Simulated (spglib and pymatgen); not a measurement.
Space group Ama2 (No. 40); a = 7.4303 Å, b = 18.3749 Å, c = 5.5456 Å, α = β = γ = 90.00°

```csv
atom,site,symmetry,x,y,z
K,4b,m..,0.2500,0.3176,0.2458
Nb,4b,m..,0.2500,0.1130,0.5000
Cu,4a,..2,0.0000,0.0000,0.4789
Cu,4b,m..,0.2500,0.1087,0.9999
S,4b,m..,0.2500,0.0081,0.7371
S,4b,m..,0.2500,0.2120,0.7530
S,8c,1,0.5024,0.1074,0.2541
```

### Question
Which reflections appear in the electron diffraction pattern down [011]?

### Answer
one of each Friedel pair, out to 0.57 1/Å (kinematic intensities, thin crystal, no double diffraction; above 0.5 % of the strongest):

| hkl | g (1/Å) | d (Å) | I (%) |
|---|---|---|---|
| 0 1 -1 | 0.188 | 5.309 | 15 |
| 1 1 -1 | 0.231 | 4.320 | 1.0 |
| 1 -1 1 | 0.231 | 4.320 | 1.0 |
| 200 | 0.269 | 3.715 | 31 |
| 2 1 -1 | 0.329 | 3.044 | 34 |
| 2 -1 1 | 0.329 | 3.044 | 34 |
| 0 2 -2 | 0.377 | 2.655 | 7.1 |
| 1 2 -2 | 0.400 | 2.500 | 21 |
| 1 -2 2 | 0.400 | 2.500 | 21 |
| 2 2 -2 | 0.463 | 2.160 | 0.7 |
| 2 -2 2 | 0.463 | 2.160 | 0.7 |
| 400 | 0.538 | 1.858 | 100 |
| 3 2 -2 | 0.552 | 1.811 | 11 |
| 3 -2 2 | 0.552 | 1.811 | 11 |
| 0 3 -3 | 0.565 | 1.770 | 0.7 |

The structure is the DFT-relaxed one (GGA, GGA+U or r2SCAN) of Materials Project entry mp-1106233. Worked out with spglib and pymatgen to 0.01 Å.
